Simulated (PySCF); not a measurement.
C₂H₈AlNOS (SMILES C[N](C)[Al]([OH])[SH]), singlet, at a GFN2-xTB geometry (such geometries of metal compounds can be far from the true shape); DF-R2SCAN/pcseg-1 (PySCF).

Here is a job for PySCF.
```python
from pyscf import gto, scf, dft

mol = gto.M(
    atom='''
Al   -0.29168287    0.33601599    0.40384660
N     1.08501161   -0.74174925   -0.00278739
C     2.12067117   -1.13254051    0.93056172
C     1.27270971   -1.31647866   -1.32048695
H     2.14557325   -2.22117896    1.06076271
H     3.10925411   -0.80973396    0.58241551
H     1.92243135   -0.66984190    1.89645786
H     2.22767109   -0.99970413   -1.75614200
H     1.26341178   -2.41199634   -1.27750768
H     0.46532266   -0.98738797   -1.97601506
O    -0.54593150    1.00945687    1.87873810
H    -0.57005218    1.32770114    2.76917846
S    -1.74440983    0.79136882   -1.17922885
H    -2.44909199    1.55273800   -0.35233574
''',
    basis='pcseg-1',
    verbose=4,
    max_memory=1800,
)

mf = dft.RKS(mol)
mf.xc = 'r2scan'
mf = mf.density_fit(auxbasis='def2-universal-jkfit')
mf.kernel()
```

What the program printed (banner, timings and long lists left out):

```
PySCF version 2.14.0

[INPUT] verbose = 4
[INPUT] num. atoms = 14
[INPUT] num. electrons = 64
[INPUT] charge = 0
[INPUT] spin (= nelec alpha-beta = 2S) = 0
[INPUT] symmetry False subgroup None
[INPUT] Mole.unit = angstrom
[INPUT] Symbol           X                Y                Z      unit          X                Y                Z       unit  Magmom
[...]
nuclear repulsion = 356.328153526948
number of shells = 34
number of NR pGTOs = 244
number of NR cGTOs = 132
basis = pcseg-1
ecp = {}

******** <class 'pyscf.df.df_jk.DFRKS'> ********
method = DFRKS
initial guess = minao
damping factor = 0
level_shift factor = 0
DIIS = <class 'pyscf.scf.diis.CDIIS'>
diis_start_cycle = 1
diis_space = 8
diis_damp = 0
SCF conv_tol = 1e-09
SCF conv_tol_grad = None
SCF max_cycles = 50
direct_scf = False
XC library pyscf.dft.libxc version 7.1.2
    S. Lehtola, C. Steigemann, M. J. T. Oliveira, and M. A. L. Marques,  SoftwareX 7, 1–5 (2018)
XC functionals = r2scan
    J. W. Furness, A. D. Kaplan, J. Ning, J. P. Perdew, and J. Sun,  J. Phys. Chem. Lett. 11, 8208–8215 (2020)
    J. W. Furness, A. D. Kaplan, J. Ning, J. P. Perdew, and J. Sun,  J. Phys. Chem. Lett. 11, 9248–9248 (2020)
    J. W. Furness, A. D. Kaplan, J. Ning, J. P. Perdew, and J. Sun,  J. Phys. Chem. Lett. 11, 8208–8215 (2020)
    J. W. Furness, A. D. Kaplan, J. Ning, J. P. Perdew, and J. Sun,  J. Phys. Chem. Lett. 11, 9248–9248 (2020)
radial grids:
    Treutler-Ahlrichs [JCP 102, 346 (1995); DOI:10.1063/1.469408] (M4) radial grids

becke partition: Becke, JCP 88, 2547 (1988); DOI:10.1063/1.454033
pruning grids: <function nwchem_prune>
grids dens level: 3
symmetrized grids: False
atomic radii adjust function: <function treutler_atomic_radii_adjust>
small_rho_cutoff = 0
Set gradient conv threshold to 3.16228e-05
Initial guess from minao.
tot grids = 172744
init E= -851.755836729715
[...]
cycle= 1 E= -851.339267761781  delta_E= 0.417  |g|= 0.876  |ddm|= 3.73
[...]
cycle= 2 E= -850.960982280849  delta_E= 0.378  |g|=  1.6  |ddm|= 1.88
[...]
cycle= 3 E= -851.491491451158  delta_E= -0.531  |g|= 0.154  |ddm|=  1.3
[...]
cycle= 4 E= -851.497107788864  delta_E= -0.00562  |g|= 0.0627  |ddm|= 0.25
[...]
cycle= 5 E= -851.498144457853  delta_E= -0.00104  |g|= 0.0219  |ddm|= 0.0871
[...]
cycle= 6 E= -851.498236540951  delta_E= -9.21e-05  |g|= 0.00934  |ddm|= 0.0265
[...]
cycle= 7 E= -851.498256141225  delta_E= -1.96e-05  |g|= 0.00129  |ddm|= 0.00926
[...]
cycle= 8 E= -851.498256595988  delta_E= -4.55e-07  |g|= 0.000351  |ddm|= 0.00232
[...]
cycle= 9 E= -851.498256634437  delta_E= -3.84e-08  |g|= 7.69e-05  |ddm|= 0.000566
[...]
cycle= 10 E= -851.498256636277  delta_E= -1.84e-09  |g|= 1.82e-05  |ddm|= 0.000114
[...]
cycle= 11 E= -851.49825663635  delta_E= -7.3e-11  |g|= 8.25e-06  |ddm|= 2.29e-05
[...]
Extra cycle  E= -851.498256636337  delta_E= 1.23e-11  |g|= 1.15e-05  |ddm|= 2.01e-05
converged SCF energy = -851.498256636337
```
